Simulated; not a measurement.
Input for the program: R-wB97X-V/def2-TZVPPD on CH4S (SMILES CS). Files ending in .json are basis or fitting sets from the Basis Set Exchange.

Input for the program:
```yaml
crystal:
  periodic: [false, false, false]
  atoms:
    - {symbol: C, position_ang: [-0.57243057, 0.40471506, 4.56033543]}
    - {symbol: S, position_ang: [0.52123973, -0.90028766, 5.20909961]}
    - {symbol: H, position_ang: [-1.49701841, -0.01445941, 4.16891586]}
    - {symbol: H, position_ang: [-0.81057882, 1.05211185, 5.40256265]}
    - {symbol: H, position_ang: [-0.07413190, 0.99768687, 3.79561804]}
    - {symbol: H, position_ang: [0.63415533, -1.59148148, 4.06213939]}
basis:
  gaussian:
    orbitals: def2-TZVPPD.json
hamiltonian:
  xc: {name: wB97X-V}
scf: {lower_state_search: off}
```

Program output:

```
Functional definition: wB97X-V
[...]
these checks for a lower state are left out or cut short: stability, starts, cluster_reference, orbital_swaps, neighbouring_geometries, increment
integrals: 0.07 GiB planned
749 factors; their error is unknown
integrals: 0.11 GiB planned
211 factors; integrals over basis functions are off by at most 3.2e-5 eV
mean field: 0.69 GiB planned
mean field evaluation 1: about -11935.0693 eV, gradient 2.4e1 eV
mean field evaluation 2: about -11935.8016 eV, gradient 1.7e1 eV
mean field evaluation 4: about -11936.4380 eV, gradient 5.7e-1 eV
mean field evaluation 8: about -11936.4464 eV, gradient 3.8e-1 eV
mean field evaluation 16: about -11936.4466 eV, gradient 1.9e-5 eV
mean field -11936.44661167 eV, -438.6563221647 hartree, gradient 7.7e-6 eV, S^2 0.000000; 0 other end points of the search recorded, 0 dependent functions left out
reference -11936.44660932 eV, -438.6563220786 hartree; 13, 13 occupied and 143, 143 virtual orbitals, 749 factors
Total energy: -11936.44660932 eV, -438.6563220786 hartree
Checks for a lower state left out: stability, starts, cluster_reference, orbital_swaps, neighbouring_geometries, increment
```

Self-consistency was reached.

Cost: around 2.4 core-seconds (rough).
